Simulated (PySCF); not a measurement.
Gas-phase reaction: 2 AlCl₂ + Cl₂ + 2 NH₃ → 2 AlCl₂NH₂ + 2 HCl

Method: PySCF energies (xtb for GFN2) plus ideal-gas RRHO corrections (1 bar). † marks an energy on the PBE0/def2-TZVP geometry and frequencies; other levels use their own. MP2 and CCSD(T) freeze the core. 6-31G* has spherical d functions here. Open shells (unrestricted): AlCl₂ (multiplicity 2); the rest are closed-shell singlets. GFN2 has no spin-polarisation term. B3LYP is the form with VWN-RPA correlation. AlCl₂NH₂: computed as isolated molecules; such fragments, hydroxides, amides, oligomers or adducts are transient or little studied in the gas. MP2 isn't extrapolated to the basis-set limit; its ΔH°(298 K) is -664.6 kJ in def2-SVP and -646.5 kJ in def2-TZVPP. CCSD(T) isn't extrapolated to the basis-set limit; its ΔH°(298 K) is -645.6 kJ in def2-SVP and -634.6 kJ in def2-TZVPP. The harmonic model lacks anharmonicity and excited electronic states, which grow with temperature; levels with a mode under 35 cm⁻¹ are left out.

ΔH° and ΔS° at 298 K: B3LYP/6-31G* -578 kJ, -169 J/K; B3LYP/def2-TZVP† -587 kJ, -168 J/K; CCSD(T)/def2-SVP† -646 kJ, -168 J/K; GFN2-xTB -554 kJ, -164 J/K; M06-2X/def2-TZVP† -609 kJ, -168 J/K; MP2/def2-TZVPP† -647 kJ, -168 J/K.

Task: With the heat capacities included, give log10 K (1 bar) at 800, 1200, 1400, 1600, 1800 K from B3LYP/6-31G*, B3LYP/def2-TZVP†, CCSD(T)/def2-SVP†, GFN2-xTB, M06-2X/def2-TZVP†, MP2/def2-TZVPP†.

Result: 
```json
[
 {"T (K)": "800", "B3LYP/6-31G*": "29.5", "B3LYP/def2-TZVP†": "30.0", "CCSD(T)/def2-SVP†": "33.9", "GFN2-xTB": "28.2", "M06-2X/def2-TZVP†": "31.5", "MP2/def2-TZVPP†": "34.0"},
 {"T (K)": "1200", "B3LYP/6-31G*": "17.3", "B3LYP/def2-TZVP†": "17.7", "CCSD(T)/def2-SVP†": "20.3", "GFN2-xTB": "16.6", "M06-2X/def2-TZVP†": "18.7", "MP2/def2-TZVPP†": "20.3"},
 {"T (K)": "1400", "B3LYP/6-31G*": "13.9", "B3LYP/def2-TZVP†": "14.2", "CCSD(T)/def2-SVP†": "16.4", "GFN2-xTB": "13.4", "M06-2X/def2-TZVP†": "15.1", "MP2/def2-TZVPP†": "16.5"},
 {"T (K)": "1600", "B3LYP/6-31G*": "11.4", "B3LYP/def2-TZVP†": "11.6", "CCSD(T)/def2-SVP†": "13.6", "GFN2-xTB": "11.0", "M06-2X/def2-TZVP†": "12.4", "MP2/def2-TZVPP†": "13.6"},
 {"T (K)": "1800", "B3LYP/6-31G*": "9.4", "B3LYP/def2-TZVP†": "9.7", "CCSD(T)/def2-SVP†": "11.4", "GFN2-xTB": "9.1", "M06-2X/def2-TZVP†": "10.3", "MP2/def2-TZVPP†": "11.4"}
]
```
